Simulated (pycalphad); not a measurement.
Computed with pycalphad from the COST 507 light-alloy database (1999), at 1 atm. These are 1990s assessments: newer ones move some temperatures and phases.

Molar enthalpy of Al-0.38Sn (at.%) in equilibrium (SER reference):

| T (°C) | H (kJ/mol) | phases |
|---|---|---|
| 827 | 34.20 | liquid |
| 777 | 32.61 | liquid |
| 727 | 31.02 | liquid |
| 702 | 30.23 | liquid |
| 677 | 29.43 | liquid |
| 627 | 17.51 | fcc + liquid |
| 577 | 15.54 | fcc + liquid |
| 527 | 13.94 | fcc + liquid |
| 477 | 12.39 | fcc + liquid |
| 427 | 10.89 | fcc + liquid |
| 377 | 9.42 | fcc + liquid |
| 327 | 7.99 | fcc + liquid |
| 277 | 6.59 | fcc + liquid |
| 227 | 5.20 | fcc + bct (Sn) |
| 202 | 4.53 | fcc + bct (Sn) |
| 177 | 3.86 | fcc + bct (Sn) |
| 127 | 2.56 | fcc + bct (Sn) |
| 77 | 1.28 | fcc + bct (Sn) |

Cooling from 677 °C to 227 °C, across the freezing range, releases 24.2 kJ/mol, or 887 J/g. The slope is 32 J/(mol K) in the liquid and 27 J/(mol K) just below the solidus, where it includes any heat of precipitation. Liquidus 658 °C, solidus 229 °C. Changes were sought between steps of 25 K, so a narrower field can be missed.
